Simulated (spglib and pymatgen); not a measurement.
Space group P2/m (No. 10); a = 9.2033 Å, b = 3.1652 Å, c = 18.4085 Å, α = 90.00°, β = 90.01°, γ = 90.00°

```
atom  site  symmetry       x       y       z
----  ----  --------  ------  ------  ------
Sc      2m         m  0.3273  0.0000  0.3392
Sc      2m         m  0.6745  0.0000  0.1657
Sc      2m         m  0.1745  0.0000  0.5858
Sc      2m         m  0.1746  0.0000  0.0877
B       2m         m  0.1395  0.0000  0.4428
B       2m         m  0.8773  0.0000  0.0621
B       2m         m  0.6166  0.0000  0.3206
B       2m         m  0.3780  0.0000  0.1901
As      1d       2/m  0.5000  0.0000  0.0000
As      2m         m  0.0011  0.0000  0.7469
Rh      1f       2/m  0.0000  0.5000  0.5000
Rh      1b       2/m  0.0000  0.5000  0.0000
Rh      2n         m  0.4989  0.5000  0.2514
Rh      2n         m  0.5683  0.5000  0.3969
Rh      2n         m  0.4289  0.5000  0.1079
Rh      2n         m  0.0754  0.5000  0.3585
Rh      2n         m  0.0724  0.5000  0.8576
Rh      2n         m  0.2931  0.5000  0.4658
Rh      2n         m  0.7158  0.5000  0.0366
Rh      2n         m  0.2173  0.5000  0.7122
Rh      2n         m  0.2149  0.5000  0.2132
```

Question: List all atoms of the conventional cell.

Answer: 39 atoms, in fractional coordinates:

| atom | x | y | z |
|---|---|---|---|
| Sc | 0.3273 | 0.0000 | 0.3392 |
| Sc | 0.6727 | 0.0000 | 0.6608 |
| Sc | 0.3255 | 0.0000 | 0.8343 |
| Sc | 0.6745 | 0.0000 | 0.1657 |
| Sc | 0.1745 | 0.0000 | 0.5858 |
| Sc | 0.8255 | 0.0000 | 0.4142 |
| Sc | 0.1746 | 0.0000 | 0.0877 |
| Sc | 0.8254 | 0.0000 | 0.9123 |
| B | 0.1395 | 0.0000 | 0.4428 |
| B | 0.8605 | 0.0000 | 0.5572 |
| B | 0.1227 | 0.0000 | 0.9379 |
| B | 0.8773 | 0.0000 | 0.0621 |
| B | 0.3834 | 0.0000 | 0.6794 |
| B | 0.6166 | 0.0000 | 0.3206 |
| B | 0.3780 | 0.0000 | 0.1901 |
| B | 0.6220 | 0.0000 | 0.8099 |
| As | 0.5000 | 0.0000 | 0.0000 |
| As | 0.0011 | 0.0000 | 0.7469 |
| As | 0.9989 | 0.0000 | 0.2531 |
| Rh | 0.0000 | 0.5000 | 0.5000 |
| Rh | 0.0000 | 0.5000 | 0.0000 |
| Rh | 0.4989 | 0.5000 | 0.2514 |
| Rh | 0.5011 | 0.5000 | 0.7486 |
| Rh | 0.4317 | 0.5000 | 0.6031 |
| Rh | 0.5683 | 0.5000 | 0.3969 |
| Rh | 0.4289 | 0.5000 | 0.1079 |
| Rh | 0.5711 | 0.5000 | 0.8921 |
| Rh | 0.0754 | 0.5000 | 0.3585 |
| Rh | 0.9246 | 0.5000 | 0.6415 |
| Rh | 0.0724 | 0.5000 | 0.8576 |
| Rh | 0.9276 | 0.5000 | 0.1424 |
| Rh | 0.2931 | 0.5000 | 0.4658 |
| Rh | 0.7069 | 0.5000 | 0.5342 |
| Rh | 0.2842 | 0.5000 | 0.9634 |
| Rh | 0.7158 | 0.5000 | 0.0366 |
| Rh | 0.2173 | 0.5000 | 0.7122 |
| Rh | 0.7827 | 0.5000 | 0.2878 |
| Rh | 0.2149 | 0.5000 | 0.2132 |
| Rh | 0.7851 | 0.5000 | 0.7868 |

Coordinates from mp-1219413 of the Materials Project (computed, not measured). Worked out with spglib and pymatgen to 0.01 Å.
